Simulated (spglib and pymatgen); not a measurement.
# Ca(TmTe₂)₂ structure problem

The cell below is in an arbitrary setting: basis, origin, orientation and order of atoms are not standard.

```yaml
crystal:
  lattice:
    - [-2.36911, 0.00000, 7.33809]
    - [5.08293, 0.00000, 7.33809]
    - [9.82115, 4.36142, -7.33809]
  atoms:
    - { symbol: Ca, position: [0.92041, 0.49546, 0.70602] }
    - { symbol: Te, position: [0.92286, 0.73399, 0.20602] }
    - { symbol: Te, position: [0.43105, 0.25031, 0.70602] }
    - { symbol: Te, position: [0.40977, 0.74061, 0.70602] }
    - { symbol: Te, position: [0.91796, 0.25693, 0.20602] }
    - { symbol: Tm, position: [0.92041, 0.99546, 0.70602] }
    - { symbol: Tm, position: [0.42041, 0.99546, 0.20602] }
```

Q: Reduce this cell to its standard setting and name the space group.

A: Monoclinic, point group 2/m, Pearson symbol mP7; the primitive cell holds 7 atoms. Sites, in one of the equivalent choices of origin:

Space group P2/m (No. 10); a = 7.4520 Å, b = 4.3614 Å, c = 7.7110 Å, α = 90.00°, β = 107.89°, γ = 90.00°

```json
[
 {"atom": "Ca", "site": "1g", "symmetry": "2/m", "x": "0.5000", "y": "0.0000", "z": "0.5000"},
 {"atom": "Tm", "site": "1a", "symmetry": "2/m", "x": "0.0000", "y": "0.0000", "z": "0.0000"},
 {"atom": "Tm", "site": "1e", "symmetry": "2/m", "x": "0.5000", "y": "0.5000", "z": "0.0000"},
 {"atom": "Te", "site": "2n", "symmetry": "m", "x": "0.2385", "y": "0.5000", "z": "0.2410"},
 {"atom": "Te", "site": "2m", "symmetry": "m", "x": "0.7451", "y": "0.0000", "z": "0.2345"}
]
```

Coordinates from mp-1227395 of the Materials Project (computed, not measured). (spglib and pymatgen; tolerance 0.01 Å.)
